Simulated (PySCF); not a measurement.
Gas-phase reaction: AlO + 5 H ⇌ AlH3 + H2O

Computed with PySCF and rigid-rotor harmonic-oscillator thermochemistry at 1 bar. † marks an energy on the PBE0/def2-TZVP geometry and frequencies. Open shells (unrestricted): AlO (multiplicity 2), H (multiplicity 2); the rest are closed-shell singlets. B3LYP is the form with VWN-RPA correlation. AlH3: computed as isolated molecules; such fragments, hydroxides, amides, oligomers or adducts are transient or little studied in the gas. The harmonic model lacks anharmonicity and excited electronic states, which grow with temperature; levels with a mode under 35 cm⁻¹ are left out.

ΔH° and ΔS° at 298 K: B3LYP/def2-TZVP† -1259 kJ, -396 J/K; BLYP/def2-TZVP† -1210 kJ, -396 J/K; M06-2X/def2-TZVP† -1246 kJ, -396 J/K; PBE0/def2-SVP† -1229 kJ, -396 J/K; ωB97M-V/def2-TZVP† -1269 kJ, -396 J/K.

Q: With the heat capacities included, give log10 K (1 bar) at 600, 800, 1000, 1200, 1600 K from B3LYP/def2-TZVP†, BLYP/def2-TZVP†, M06-2X/def2-TZVP†, PBE0/def2-SVP†, ωB97M-V/def2-TZVP†.

A: 
```json
[
 {"T (K)": "600", "B3LYP/def2-TZVP†": "88.4", "BLYP/def2-TZVP†": "84.1", "M06-2X/def2-TZVP†": "87.2", "PBE0/def2-SVP†": "85.8", "ωB97M-V/def2-TZVP†": "89.2"},
 {"T (K)": "800", "B3LYP/def2-TZVP†": "60.6", "BLYP/def2-TZVP†": "57.3", "M06-2X/def2-TZVP†": "59.7", "PBE0/def2-SVP†": "58.6", "ωB97M-V/def2-TZVP†": "61.2"},
 {"T (K)": "1000", "B3LYP/def2-TZVP†": "43.8", "BLYP/def2-TZVP†": "41.2", "M06-2X/def2-TZVP†": "43.1", "PBE0/def2-SVP†": "42.2", "ωB97M-V/def2-TZVP†": "44.3"},
 {"T (K)": "1200", "B3LYP/def2-TZVP†": "32.5", "BLYP/def2-TZVP†": "30.4", "M06-2X/def2-TZVP†": "31.9", "PBE0/def2-SVP†": "31.2", "ωB97M-V/def2-TZVP†": "32.9"},
 {"T (K)": "1600", "B3LYP/def2-TZVP†": "18.4", "BLYP/def2-TZVP†": "16.8", "M06-2X/def2-TZVP†": "18.0", "PBE0/def2-SVP†": "17.4", "ωB97M-V/def2-TZVP†": "18.7"}
]
```
